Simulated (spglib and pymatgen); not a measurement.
Film: Cs2TcF6, P-3m1 (No. 164), a = b = 6.2481 Å, c = 4.9652 Å, α = β = 90.00°, γ = 120.00°.

Substrate: Pt, Fm-3m (No. 225), a = b = c = 3.9432 Å, α = β = γ = 90.00°; face (111).

### Question
How well do low-index faces of Cs2TcF6 match Pt (111)? Give a small common cell within about 3 % in length and 1 % in angle.

### Answer
Several could match; the one computed here: lattice matching after Zur and McGill, cells up to 250 Å², about 3 % in length and 1 % in angle, strain as put on the film; geometry alone, chemistry at the interface ignored.

```
film face  film meshes  substrate meshes  area (Å²)  side 1 (Å)  side 2 (Å)  angle (°)  strain 1 (%)  strain 2 (%)
---------  -----------  ----------------  ---------  ----------  ----------  ---------  ------------  ------------
(001)                3                16      107.7       11.15       11.15       60.0          +3.1          +3.1
(100)                4                18      121.2        4.83       25.09       90.0          -2.7          +0.4
(110)                1                 8       53.9        4.83       11.15       90.0          -2.7          +3.1
(012)             none                 –          –           –           –          –             –             –
```

Pt: Coordinates from mp-126 of the Materials Project (computed, not measured).

Coordinates from mp-1079364 of the Materials Project (computed, not measured). Analysis: spglib and pymatgen, 0.01 Å.
